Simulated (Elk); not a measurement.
**Worked example: self-consistent single point of Ti₃Sn (P1, 4 atoms in the cell) in Elk**

Method of the run: PBEsol, all-electron FP-LAPW, Elk's shipped species files, APW+lo basis with extra local orbitals run with Elk.

The input file:

```
tasks
  0

xctype
  22

rgkmax
  7.5

gmaxvr
  14.0

nxlo
  2

lorbcnd
  .true.

lmaxi
  2

swidth
  0.00499791

maxscl
  100

avec
    7.8554592192    0.0000000000    0.0000000000
    0.0000000000    7.8554592192    0.0000000000
    0.0000000000    0.0000000000    7.8554592192

sppath
  'species/'

atoms
  2
  'Ti.in'
  3
  0.4934230000  0.4940680000  0.0026560000    0.0 0.0 0.0
  0.0017650000  0.4983640000  0.4873210000    0.0 0.0 0.0
  0.5140770000  0.0145460000  0.5109000000    0.0 0.0 0.0
  'Sn.in'
  1
  -0.0092650000  -0.0069780000  -0.0008770000    0.0 0.0 0.0

ngridk
  5 5 5
```

Output, abridged:

```
│ Elk code version 10.2.4 │

All units are atomic (Hartree, Bohr, etc.)

│ Ground-state run starting from atomic densities │

Lattice vectors :
   7.855459219       0.000000000       0.000000000
   0.000000000       7.855459219       0.000000000
   0.000000000       0.000000000       7.855459219

Unit cell volume      :    484.7465592
Brillouin zone volume :   0.5117111380

Muffin-tin inner radius fraction :   0.1000000000E-01

Nuclei treated as point charges

Species :    1 (Ti)
 parameters loaded from : Ti.in
 name : titanium
 nuclear charge    :   -22.00000000
 electronic charge :    22.00000000
 atomic mass :    87256.20310
 muffin-tin radius :    2.400000000
 number of radial points in muffin-tin :    497
 atomic positions (lattice), magnetic fields (Cartesian) :
   1 :   0.50268800  0.50104600  0.00353300    0.00000000  0.00000000  0.00000000
   2 :   0.01103000  0.50534200  0.48819800    0.00000000  0.00000000  0.00000000
   3 :   0.52334200  0.02152400  0.51177700    0.00000000  0.00000000  0.00000000

Species :    2 (Sn)
 parameters loaded from : Sn.in
 name : tin
 nuclear charge    :   -50.00000000
 electronic charge :    50.00000000
 atomic mass :    216395.0920
 muffin-tin radius :    2.600000000
 number of radial points in muffin-tin :    597
 atomic positions (lattice), magnetic fields (Cartesian) :
   1 :   0.00000000  0.00000000  0.00000000    0.00000000  0.00000000  0.00000000

Total number of atoms per unit cell :    4

Spin treatment :
 spin-unpolarised

Number of Bravais lattice symmetries :   48
Number of crystal symmetries         :    1
Crystal has no inversion symmetry
Complex Hermitian eigensolver will be used

k-point grid :      5     5     5
k-point offset :    0.000000000       0.000000000       0.000000000
k-point set is reduced with full crystal symmetry group
Total number of k-points :      125

Muffin-tin radius times maximum |G+k| :    7.500000000
 using average radius
   [... lines left out ...]
Maximum |G| for potential and density :    14.00000000
 potential will be trimmed for |G| > 2 gkmax
Constant for pseudocharge density :    9
Radial integration step length :    4

G-vector grid sizes :     36    36    36
Number of G-vectors :    22575

Maximum angular momentum used for
 APW functions                      :    8
 outer part of muffin-tin           :    6
 inner part of muffin-tin           :    2

Total nuclear charge    :   -116.0000000
Total core charge       :    60.00000000
Total valence charge    :    56.00000000
Total excess charge     :    0.000000000
Total electronic charge :    116.0000000

Effective Wigner radius, rₛ :   0.9992083291

Number of empty states         :   16
Total number of valence states :   44
Total number of core states    :   60

Conduction state local-orbitals added automatically
Total number of local-orbitals :  316

Exchange-correlation functional :     22     0     0
 PBEsol, Phys. Rev. Lett. 100, 136406 (2008)
 gradient requirement :    1
 generalised gradient approximation (GGA)

Smearing type :    3
 Fermi-Dirac
Smearing width :   0.4997910000E-02
Effective electronic temperature (K) :    1578.215154

Mixing type :    3
 Broyden mixing, J. Phys. A: Math. Gen. 17, L317 (1984)

Kohn-Sham potential initialised from atomic data
│ Self-consistent loop started │
│ Loop number : 1 │
 total energy                :     -8732.36926150
│ Loop number : 2 │
 total energy                :     -8732.57459280
RMS change in Kohn-Sham potential (target) :   0.2173906190     (  0.1000000000E-05)
Absolute change in total energy (target)   :   0.2053313055     (  0.1000000000E-03)
│ Loop number : 3 │
 total energy                :     -8732.75167044
RMS change in Kohn-Sham potential (target) :   0.2097987016     (  0.1000000000E-05)
Absolute change in total energy (target)   :   0.2284104643     (  0.1000000000E-03)
│ Loop number : 4 │
 total energy                :     -8733.09208982
RMS change in Kohn-Sham potential (target) :   0.1844413684     (  0.1000000000E-05)
Absolute change in total energy (target)   :   0.3975219990     (  0.1000000000E-03)
│ Loop number : 5 │
 total energy                :     -8734.00621687
RMS change in Kohn-Sham potential (target) :   0.1024918375     (  0.1000000000E-05)
Absolute change in total energy (target)   :    1.013507550     (  0.1000000000E-03)
   [... lines left out ...]
Absolute change in total energy (target)   :   0.3720046918E-02 (  0.1000000000E-03)
│ Loop number : 14 │
 total energy                :     -8735.13781578
RMS change in Kohn-Sham potential (target) :   0.7941533858E-05 (  0.1000000000E-05)
Absolute change in total energy (target)   :   0.8128859172E-03 (  0.1000000000E-03)
│ Loop number : 15 │
 total energy                :     -8735.13781145
RMS change in Kohn-Sham potential (target) :   0.2176900508E-05 (  0.1000000000E-05)
Absolute change in total energy (target)   :   0.1988993808E-03 (  0.1000000000E-03)
│ Loop number : 16 │
 total energy                :     -8735.13777863
RMS change in Kohn-Sham potential (target) :   0.1821886617E-05 (  0.1000000000E-05)
Absolute change in total energy (target)   :   0.1690517820E-04 (  0.1000000000E-03)
│ Loop number : 17 │
 total energy                :     -8735.13776467
RMS change in Kohn-Sham potential (target) :   0.6164430587E-06 (  0.1000000000E-05)
Absolute change in total energy (target)   :   0.9740906535E-05 (  0.1000000000E-03)
Convergence targets achieved

│ Loop number : 18 │

Energies :
 Fermi                       :     0.312782937228
 sum of eigenvalues          :     -5216.39752483
 electron kinetic            :      9083.81947094
 core electron kinetic       :      8640.33033154
 Coulomb                     :     -17532.4939659
 Coulomb potential           :     -13924.5911872
 nuclear-nuclear             :     -870.195747698
 electron-nuclear            :     -19400.0052492
 Hartree                     :      2737.70703102
 Madelung                    :     -10570.1983723
 xc potential                :     -375.625808592
 exchange                    :     -280.151501952
 correlation                 :     -6.29828355852
 electron entropic           :    -0.134703830885E-01
 total energy                :     -8735.13775085

Density of states at Fermi energy :    166.4292848
 (states/Hartree/unit cell)

Estimated indirect band gap :   0.5055198223E-04
 from k-point    103 to k-point     55
Estimated direct band gap   :   0.3248558901E-02
 at k-point    120

Charges :
 core                        :    60.00000000
 valence                     :    56.00000000
 interstitial                :    6.487985017
 muffin-tins (core leakage)
  species :    1 (Ti)
   atom    1                 :    20.35259758     (  0.5890914423E-09)
   atom    2                 :    20.35280616     (  0.5583515872E-09)
   atom    3                 :    20.35564934     (  0.5637161848E-09)
  species :    2 (Sn)
   atom    1                 :    48.45096191     (  0.6881841076E-04)
 total in muffin-tins        :    109.5120150
 total calculated charge     :    116.0106417
 total charge                :    116.0000000
 error                       :   0.1064168404E-01

│ Self-consistent loop stopped │
```

The run converged in 18 iterations. The count includes the last loop, which Elk runs after its targets are met.

The starting cell comes from a database of computed structures (which also holds hypothetical and non-ambient phases and stackings), without a prior relaxation at this level. Its atoms were displaced at random from the sites of space group no. 221. Spin polarisation is off. Values depend on the basis (sphere radii, cutoffs, local orbitals), which need not be converged. The log's line on a gap gives a spacing of levels on this mesh, which the program prints for metals too.

Cost on one core of a shared machine: roughly 8 min.
